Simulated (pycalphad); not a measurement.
Freezing of Al-Zn alloys with rising Zn

All values are pycalphad results on the COST 507 light-alloy database (1999) (1 atm), not direct measurements. The database dates from 1999; later assessments differ in places, in temperatures and in the compounds included. Amounts are mole fractions of atoms.

Scheil-Gulliver runs (no diffusion in the solid, steps of 2 K) beside full equilibrium.

```tsv
alloy	liquidus (°C)	Scheil, half solid (°C)	Scheil, 80 % solid (°C)	Scheil, invariant end (°C)	liquid left at that end	equilibrium solidus (°C)
Al-33.95Zn (wt.%)	599	573	524	381	0.05	524
Al-56.61Zn (wt.%)	551	506	405	381	0.16	454
Al-72.81Zn (wt.%)	509	434	at the invariant end	381	0.31	422
Al-84.97Zn (wt.%)	?	?	at the invariant end	381	?	?
```

Fill in the missing entries.


- Al-84.97Zn (wt.%), liquidus (°C): 459
- Al-84.97Zn (wt.%), Scheil, half solid (°C): at the invariant end
- Al-84.97Zn (wt.%), liquid left at that end: 0.51
- Al-84.97Zn (wt.%), equilibrium solidus (°C): 381
